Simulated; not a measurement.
CH2Si, SMILES `[C]=[SiH2]` (near-degenerate singlet) (charge 0, multiplicity 1). This singlet lies within 0.05 eV of the relaxed triplet at the level B3LYP/cc-pVTZ // B3LYP-D3(BJ)/def2-TZVP.

Z-matrix (Å, degrees):
```
Si
C 1 1.7746
H 1 1.4774 2 121.19
H 1 1.4775 3 118.03 2 -180.00
```
Charge 0, multiplicity 1.

The restricted HF start is unstable towards unrestricted orbitals.

Problem. Give the natural occupations of the active orbitals, the CASSCF energy and the corrected energy for the program with frozen-core fic-MRCISD+Q@CASSCF(10e,10o)/cc-pVTZ // B3LYP-D3(BJ)/def2-TZVP.

Solution. 
The natural occupations is 1.98, 1.97, 1.97, 1.91, 1.90, 0.10, 0.08, 0.04, 0.02, 0.02 and the CASSCF energy is -327.8838 Ha. The corrected energy is -328.0614 Ha. The weight of the reference is 0.930.
